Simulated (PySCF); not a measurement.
Gas-phase reaction: GaNH₂ + H₂O → GaOH + NH₃

Method: PySCF energies plus ideal-gas RRHO corrections (1 bar). † marks an energy on the PBE0/def2-TZVP geometry and frequencies. MP2 freezes the core. All species are closed-shell singlets. B3LYP is the form with VWN-RPA correlation. Ga: all electrons, no relativistic terms. GaNH₂, GaOH: computed as isolated molecules; such fragments, hydroxides, amides, oligomers or adducts are transient or little studied in the gas. MP2 isn't extrapolated to the basis-set limit.

B3LYP/def2-TZVP† gives ΔH°(298 K) = -58 kJ.

What do PBE/def2-TZVP†, MP2/def2-SVP†, PBE0/def2-SVP† give?

PBE/def2-TZVP†: -55 kJ; MP2/def2-SVP†: -53 kJ; PBE0/def2-SVP†: -53 kJ. For scale, ΔH°(298 K) is -58 kJ at this level, -55 kJ at ωB97M-V/def2-TZVP†, and runs from -139 to -49 kJ over the 19 levels computed.
